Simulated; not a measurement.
Reaction (SMILES): CC(C)(C)[SiH3] -> CC(C)(C)[SiH2] + H atom (the H-Si bond breaks)

Wanted: bond dissociation energy (electronic), in kcal/mol. Terms: frozen cores in correlated levels; UHF or UKS for open shells; six Cartesian d functions in 6-31G* and its kin unless marked 5d; no spin-orbit coupling; dispersion terms only where a functional's name holds one; non-relativistic. Basis-set limits of correlation are two-point, X^-3; Hartree-Fock from the larger set. [CCSD(T)-MP2]/basis is that difference in the basis named. Ab initio and DFT rows: single points at B3LYP-D3(BJ) geometries.

```tsv
species	coefficient	E at PBE/6-31G*, Eh	E at wB97M-V/def2-TZVPD, Eh
CC(C)(C)[SiH3]	-1	-448.72171	-449.07409
CC(C)(C)[SiH2]	+1	-448.07915	-448.42405
H atom	+1	-0.49743	-0.49411
```

Coupled cluster is a level with limits of its own, used here on species with T1 under 0.025 (0.045 for open shells) and stable references: RI-MP2/CBS(cc-pV(T+d)Z,cc-pV(Q+d)Z)+[CCSD(T)-MP2]/cc-pV(T+d)Z. Value to compare with, RI-MP2/CBS(cc-pV(T+d)Z,cc-pV(Q+d)Z)+[CCSD(T)-MP2]/cc-pV(T+d)Z: 97.9 kcal/mol. 1 Eh = 627.5095 kcal/mol.

Question: Work the quantity out at each level, and compare with RI-MP2/CBS(cc-pV(T+d)Z,cc-pV(Q+d)Z)+[CCSD(T)-MP2]/cc-pV(T+d)Z.

Answer: 
- PBE/6-31G*: the sum of coefficient times E is 0.14513 Eh, or 91.07 kcal/mol. Result: 91.1 kcal/mol. Its difference against RI-MP2/CBS(cc-pV(T+d)Z,cc-pV(Q+d)Z)+[CCSD(T)-MP2]/cc-pV(T+d)Z is -6.8 kcal/mol.
- wB97M-V/def2-TZVPD: the sum of coefficient times E is 0.15593 Eh, or 97.85 kcal/mol. Result: 97.8 kcal/mol. Its difference against RI-MP2/CBS(cc-pV(T+d)Z,cc-pV(Q+d)Z)+[CCSD(T)-MP2]/cc-pV(T+d)Z is -0.1 kcal/mol.
